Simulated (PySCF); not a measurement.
Gas-phase reaction: 6 H2CSiH2 = 3 Si2H5 + C3H4 (allene) + C3H5 (allyl)

Energies from PySCF (xtb for GFN2), thermal terms from the rigid-rotor harmonic-oscillator model, ideal gas at 1 bar. S°(298 K) at PBE0/def2-TZVP differs from the NASA 1993 table for C3H5 (allyl) (-17 J/mol/K); whether the harmonic model or the table's entry is off was not settled. † marks an energy on the PBE0/def2-TZVP geometry and frequencies; other levels use their own. CCSD(T) freezes the core. 6-31G* has spherical d functions here. Open shells (unrestricted): Si2H5 (multiplicity 2), C3H5 (allyl) (multiplicity 2); the rest are closed-shell singlets. GFN2 has no spin-polarisation term. H2CSiH2, Si2H5: computed as isolated molecules; such fragments, hydroxides, amides, oligomers or adducts are transient or little studied in the gas. CCSD(T) isn't extrapolated to the basis-set limit; its ΔH°(298 K) is -162.3 kJ in def2-SVP and -119.8 kJ in def2-TZVPP. The harmonic model lacks anharmonicity and excited electronic states, which grow with temperature; levels with a mode under 35 cm⁻¹ are left out. Internal rotation in Si2H5 is treated as a harmonic vibration of one conformer, which makes the entropy rough. Warning, spin contamination: C3H5 (allyl) (CCSD(T)/def2-TZVPP†, HF/6-31G*).

| level | ΔE electronic, kJ | ΔH°(298 K), kJ | ΔS°(298 K), J/K | ΔG°(1200 K), kJ |
|---|---|---|---|---|
| BLYP/def2-TZVP† | -110 | -114 | -94 | -9 |
| CCSD(T)/def2-TZVPP† | -116 | -120 | -94 | -14 |
| GFN2-xTB | -121 | -120 | -110 | 10 |
| HF/6-31G* | -465 | -472 | -94 | -368 |
| M06-2X/def2-TZVP† | -152 | -156 | -94 | -50 |
| PBE/def2-SVP | -194 | -197 | -96 | -88 |
| PBE0/def2-QZVP† | -204 | -208 | -94 | -103 |
ΔH° is lowest at HF/6-31G* and highest at BLYP/def2-TZVP†. No reference value is set beside these.
